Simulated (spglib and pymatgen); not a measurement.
# SiS$_{2}$ in P2₁/c

Space group P2₁/c (No. 14); a = 7.445 Å, b = 7.628 Å, c = 15.098 Å, α = γ = 90.00°, β = 101.88°

```tsv
atom	site	symmetry	x	y	z
Si	4e	1	0.3653	0.8697	0.0007
Si	4e	1	0.1994	0.6296	0.1657
Si	4e	1	0.0570	0.8614	0.3358
S	4e	1	0.4162	0.1142	0.0729
S	4e	1	0.9117	0.1314	0.0787
S	4e	1	0.4076	0.6376	0.0844
S	4e	1	0.7433	0.3590	0.2499
S	4e	1	0.0825	0.1106	0.4033
S	4e	1	0.2251	0.3801	0.2331
```

Expand the sites to the full conventional cell.

36 atoms, in fractional coordinates:

| atom | x | y | z |
|---|---|---|---|
| Si | 0.3653 | 0.6303 | 0.5007 |
| Si | 0.3653 | 0.8697 | 0.0007 |
| Si | 0.6347 | 0.1303 | 0.9993 |
| Si | 0.6347 | 0.3697 | 0.4993 |
| Si | 0.1994 | 0.6296 | 0.1657 |
| Si | 0.1994 | 0.8704 | 0.6657 |
| Si | 0.8006 | 0.1296 | 0.3343 |
| Si | 0.8006 | 0.3704 | 0.8343 |
| Si | 0.0570 | 0.6386 | 0.8358 |
| Si | 0.0570 | 0.8614 | 0.3358 |
| Si | 0.9430 | 0.1386 | 0.6642 |
| Si | 0.9430 | 0.3614 | 0.1642 |
| S | 0.4162 | 0.1142 | 0.0729 |
| S | 0.4162 | 0.3858 | 0.5729 |
| S | 0.5838 | 0.6142 | 0.4271 |
| S | 0.5838 | 0.8858 | 0.9271 |
| S | 0.0883 | 0.6314 | 0.4213 |
| S | 0.0883 | 0.8686 | 0.9213 |
| S | 0.9117 | 0.1314 | 0.0787 |
| S | 0.9117 | 0.3686 | 0.5787 |
| S | 0.4076 | 0.6376 | 0.0844 |
| S | 0.4076 | 0.8624 | 0.5844 |
| S | 0.5924 | 0.1376 | 0.4156 |
| S | 0.5924 | 0.3624 | 0.9156 |
| S | 0.2567 | 0.6410 | 0.7500 |
| S | 0.2567 | 0.8590 | 0.2500 |
| S | 0.7433 | 0.1410 | 0.7500 |
| S | 0.7433 | 0.3590 | 0.2500 |
| S | 0.0825 | 0.1106 | 0.4033 |
| S | 0.0825 | 0.3894 | 0.9033 |
| S | 0.9175 | 0.6106 | 0.0967 |
| S | 0.9175 | 0.8894 | 0.5967 |
| S | 0.2251 | 0.1199 | 0.7331 |
| S | 0.2251 | 0.3801 | 0.2331 |
| S | 0.7749 | 0.6199 | 0.7669 |
| S | 0.7749 | 0.8801 | 0.2669 |

Structure: Materials Project mp-1194773, relaxed with DFT. By spglib and pymatgen, symprec 0.01 Å.
